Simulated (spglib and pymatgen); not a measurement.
**SrCd structure problem**

The cell below is in an arbitrary setting: basis, origin, orientation and order of atoms are not standard.

```xyz
4
Lattice="4.0356 0.0000 4.0356 0.0000 4.0356 0.0000 -4.0356 0.0000 4.0356" Properties=species:S:1:pos:R:3 pbc="T T T"
Cd    -1.0351     3.1777     3.9084
Cd     3.0005     3.1777     3.9084
Sr     0.9827     1.1599     5.9262
Sr     0.9827     1.1599     1.8906
```

Q: Determine the space group and list the independent atoms.

A: Cubic, point group m-3m, Pearson symbol cP2, CsCl type structure; the primitive cell holds 2 atoms. Sites, in one of the equivalent choices of origin:

Space group Pm-3m (No. 221); a = b = c = 4.0356 Å, α = β = γ = 90.00°

```json
[
 {"atom": "Sr", "site": "1b", "symmetry": "m-3m", "x": "0.5000", "y": "0.5000", "z": "0.5000"},
 {"atom": "Cd", "site": "1a", "symmetry": "m-3m", "x": "0.0000", "y": "0.0000", "z": "0.0000"}
]
```

The structure is the DFT-relaxed one (GGA, GGA+U or r2SCAN) of Materials Project entry mp-30496. (spglib and pymatgen; tolerance 0.01 Å.)
